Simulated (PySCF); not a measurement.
(2R)-2-fluorobutan-1-ol (C4H9FO), SMILES CC[C@@H](F)CO. Atoms are numbered in the order given.

```xyz
15

C     -2.3482     0.2146     0.2959
C     -0.9872     0.4943    -0.3356
C      0.1298    -0.3341     0.2700
F     -0.1182    -1.6849     0.0504
C      1.5058    -0.0225    -0.3139
O      1.8919     1.3109    -0.0749
H     -2.6050    -0.8515     0.2008
H     -3.1422     0.8033    -0.1884
H     -2.3490     0.4668     1.3694
H     -1.0152     0.2832    -1.4188
H     -0.7030     1.5534    -0.2276
H      0.1560    -0.1851     1.3684
H      2.2340    -0.7539     0.0853
H      1.4677    -0.1594    -1.4064
H      2.0846     1.4063     0.8647
```

The structure is a stationary point at ωB97X-D3(BJ)/def2-SVP. Other conformers were not sampled.

Method: HF/def2-TZVP (PySCF).

Atomic charges (e):

```json
[
 {"atom": "C1", "Löwdin": "-0.29", "meta-Löwdin": "-0.27"},
 {"atom": "C2", "Löwdin": "-0.26", "meta-Löwdin": "-0.16"},
 {"atom": "C3", "Löwdin": "-0.30", "meta-Löwdin": "0.27"},
 {"atom": "F4", "Löwdin": "0.05", "meta-Löwdin": "-0.39"},
 {"atom": "C5", "Löwdin": "-0.30", "meta-Löwdin": "0.07"},
 {"atom": "O6", "Löwdin": "-0.06", "meta-Löwdin": "-0.57"},
 {"atom": "H7", "Löwdin": "0.12", "meta-Löwdin": "0.10"},
 {"atom": "H8", "Löwdin": "0.11", "meta-Löwdin": "0.09"},
 {"atom": "H9", "Löwdin": "0.11", "meta-Löwdin": "0.08"},
 {"atom": "H10", "Löwdin": "0.13", "meta-Löwdin": "0.09"},
 {"atom": "H11", "Löwdin": "0.14", "meta-Löwdin": "0.10"},
 {"atom": "H12", "Löwdin": "0.13", "meta-Löwdin": "0.07"},
 {"atom": "H13", "Löwdin": "0.11", "meta-Löwdin": "0.08"},
 {"atom": "H14", "Löwdin": "0.13", "meta-Löwdin": "0.10"},
 {"atom": "H15", "Löwdin": "0.18", "meta-Löwdin": "0.34"}
]
```

Question: Give the Mayer and Wiberg (Löwdin basis) orders of the bonds. (An estimate is asked for; the answer gives what the named calculation found.)

Answer: 
```csv
bond,Mayer,Wiberg
C1–C2,0.97,1.27
C2–C3,1.00,1.19
C3–F4,0.89,1.54
C3–C5,0.99,1.18
C5–O6,0.92,1.56
C1–H7,0.99,0.91
C1–H8,0.99,0.91
C1–H9,0.98,0.91
C2–H10,0.97,0.85
C2–H11,0.98,0.84
C3–H12,0.99,0.84
C5–H13,0.99,0.88
C5–H14,0.97,0.88
O6–H15,0.89,1.02
```
